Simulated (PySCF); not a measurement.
Gas-phase reaction: H2O → O + H2

Computed with PySCF (xtb for GFN2) and rigid-rotor harmonic-oscillator thermochemistry at 1 bar. The comparison is the NASA 1993 polynomial table, which mixes measured and estimated data. † marks an energy on the PBE0/def2-TZVP geometry and frequencies; other levels use their own. 6-31G* has spherical d functions here. Open shells (unrestricted): O (multiplicity 3, electronic degeneracy 9); the rest are closed-shell singlets. GFN2 has no spin-polarisation term. Spin-orbit splitting is ignored; it lowers the true energy and changes the entropy of O. B3LYP is the form with VWN-RPA correlation. The harmonic model lacks anharmonicity and excited electronic states, which grow with temperature; levels with a mode under 35 cm⁻¹ are left out.

log10 K (1 bar standard state):

| T (K) | table | B3LYP/6-31G* | B3LYP/def2-TZVP† | BLYP/def2-TZVP† | GFN2-xTB | HF/6-31G* |
|---|---|---|---|---|---|---|
| 500 | -45.8 | -39.2 | -43.2 | -44.2 | -79.6 | -18.9 |
| 600 | -37.2 | -31.7 | -35.0 | -35.8 | -65.4 | -14.7 |
| 1200 | -15.5 | -12.8 | -14.4 | -14.8 | -29.6 | -4.3 |
| 1600 | -10.0 | -8.0 | -9.2 | -9.5 | -20.6 | -1.6 |
| 2500 | -4.1 | -2.7 | -3.5 | -3.7 | -10.8 | 1.4 |
Ten kJ in ΔG° is worth 1.04 decades in K at 500 K and 0.21 at 2500 K.
